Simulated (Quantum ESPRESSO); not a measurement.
# Electric field gradients in Ba₂NF

```yaml
crystal:
  lattice:
    - [2.01082, 1.16095, 6.67510]
    - [-2.01082, 1.16095, 6.67510]
    - [0.00000, -2.32189, 6.67510]
  atoms:
    - { symbol: Ba, position: [0.75764, 0.75764, 0.75764] }
    - { symbol: Ba, position: [0.24236, 0.24236, 0.24236] }
    - { symbol: N, position: [0.50000, 0.50000, 0.50000] }
    - { symbol: F, position: [0.00000, 0.00000, 0.00000] }
```
The cell comes from the Materials Project (a computed structure). It is Ba2NF in R-3m; whether this form has been observed was not checked. Stability against distortions was not tested.

Convention: |Vzz| is the largest principal value, η_Q = (Vxx − Vyy)/Vzz, |C_Q| = |eQVzz/h|. Cores are frozen. Against all-electron runs on small test molecules, this scheme's |Vzz| missed by under 1 % on N, −6 to +4 % (−29 % in KF) on F. Ba had no test against all-electron runs. Spin–orbit coupling is left out, a limit on Ba.

Quadrupole moments taken as inputs (sizes, barn, from the tables of PySCF and pymatgen): ¹³⁷Ba 0.245, ¹⁴N 0.0204.

Task: What do the calculations give at each independent site (field gradients by the PAW reconstruction of the field gradient on a scalar-relativistic PBE ground state (a modified build of Quantum ESPRESSO, JTH datasets), 25 Ha, k-mesh 7×7×7 through Γ)?

Result: 
| site | site symmetry | Vzz (10²¹ V/m²) | η_Q | ∣C_Q∣ (MHz) |
|---|---|---|---|---|
| Ba (atoms 1, 2) | 3m | 3.85 | 0.00 | 22.8 (¹³⁷Ba) |
| N (atom 3) | -3m | 0.45 | 0.00 | 0.22 (¹⁴N) |
| F (atom 4) | -3m | -0.39 | 0.00 | – |
